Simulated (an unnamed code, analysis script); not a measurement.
Entries from a set of simulations; values are calculated unless marked as measured.

```xyz
8
Lattice="4.438 0.000 0.000 0.000 4.438 0.000 0.000 0.000 4.438" Properties=species:S:1:pos:R:3 pbc="T T T" subject="Fixed-spin-moment curve of CoSi" method="PBE, PAW set soft_1; collinear runs at fixed total moment and in a field on the spins (and 4 further levels or steps)" program="unnamed code and analysis script 1" settings_of_one_run="cutoff 420 eV, 9×9×9 k-mesh, Fermi-Dirac occupations, smearing width 0.05 eV" notes="The database entry behind the starting cell differs from later determinations by our own check (0.1 to 0.3 % short, probably kX units). In doubt: the program’s search for lower states was switched off, so a lower magnetic state than those reached may exist." state_of_the_free_run="non-magnetic" net_moment_of_the_free_run="0 μB" energy_of_the_free_run_from_the_state_without_spin="0 meV a cell" lowest_of_the_fixed_moments_tried="M = 0 μB, 0 meV" dm_db_between_0_and_300_t="0.108 μB a cell per 1000 T"
Co    0.621    0.621    0.621
Co    1.598    3.817    2.840
Co    2.840    1.598    3.817
Co    3.817    2.840    1.598
Si    3.741    3.741    3.741
Si    2.916    0.697    1.522
Si    1.522    2.916    0.697
Si    0.697    1.522    2.916
```

Wall times in the study that this comes from, which may hold more runs than are used here (unnamed code, CoSi, 8 atoms, cutoff 420 eV), on shared hosts:

| run | level | k-mesh | hardware | runs | wall time |
| --- | --- | --- | --- | --- | --- |
| SCF | PBE, spin-polarised | 8×8×8 | 2 threads of Intel Xeon at 2.50GHz (Skylake/Cascade Lake) | 1 | 75 s |
| SCF | PBE, spin-polarised | 9×9×9 | 2 threads of Intel Xeon at 2.50GHz (Skylake/Cascade Lake) | 1 | 85 s |
| SCF | PBE | 9×9×9 | 1 thread of Intel Xeon at 2.50GHz (Skylake/Cascade Lake) | 2 | 36 to 37 s each |
| SCF | PBE, spin-polarised | 9×9×9 | 1 thread of Intel Xeon at 2.50GHz (Skylake/Cascade Lake) | 13 | 72 s to 4.5 min each |
| SCF (altered settings) | PBE, spin-polarised | 9×9×9 | 2 threads of Intel Xeon at 2.50GHz (Skylake/Cascade Lake) | 1 | 48 s |

[Logs and program files are shortened in this print: banners, set-up blocks, solver, clock and traceback lines can be left out without a mark of their own.]

[Logs are printed without paths, hosts, clocks, repeated set-up lines and the standing remarks that a program may print on its own settings, such as how far it seeks lower states.]

[Hosts, paths, dates, database ids (printed as entryN), source tags and the programs' standing remarks are cut or masked in the printed files.]
